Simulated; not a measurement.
Potential energy curve for GaH, singlet.

Methods: CASSCF(4,5)/aug-cc-pVQZ; RCCSD = CCSD on RHF/aug-cc-pVQZ, cores with 3d frozen.

The active space was taken from AVAS on the full valence shells. The lowest solution found at each distance is kept, so the active orbitals can change their character along the curve. Natural occupation numbers of the active orbitals and the T1 diagnostic of RCCSD:

| R / Å | occupations | T1 |
|---|---|---|
| 1.27 | 1.99 1.88 0.06 0.06 0.01 | 0.012 |
| 1.32 | 1.99 1.88 0.06 0.06 0.01 | 0.012 |
| 1.43 | 1.99 1.88 0.06 0.06 0.02 | 0.012 |
| 1.50 | 1.98 1.89 0.06 0.06 0.02 | 0.012 |
| 1.59 | 1.98 1.89 0.05 0.05 0.02 | 0.012 |
| 1.63 | 1.98 1.89 0.05 0.05 0.02 | 0.012 |
| 1.68 | 1.98 1.89 0.05 0.05 0.03 | 0.013 |
| 1.75 | 1.97 1.89 0.05 0.05 0.03 | 0.013 |
| 1.81 | 1.97 1.89 0.05 0.05 0.03 | 0.013 |
| 1.82 | 1.97 1.89 0.05 0.05 0.03 | 0.013 |
| 1.95 | 1.96 1.90 0.05 0.05 0.04 | 0.015 |
| 2.08 | 1.95 1.90 0.05 0.05 0.05 | 0.017 |
| 2.28 | 1.94 1.89 0.08 0.05 0.05 | 0.022 |
| 2.55 | 1.93 1.87 0.11 0.04 0.04 | 0.033 |
| 2.75 | 1.92 1.84 0.15 0.04 0.04 | 0.043 |
| 2.99 | 1.92 1.80 0.20 0.04 0.04 | 0.061 |
| 3.35 | 1.92 1.69 0.30 0.04 0.04 | 0.095 |
| 3.69 | 1.92 1.57 0.43 0.04 0.04 | 0.139 |
| 4.13 | 1.92 1.39 0.60 0.04 0.04 | — |

Dashes: no converged value, or the column stops at the first point that the program doubted or that broke a chosen test of continuity, which isn't proof of a fault.

The T1 diagnostic of CCSD on the restricted reference of RCCSD exceeds 0.045 at 2.99 to 6.64 Å.
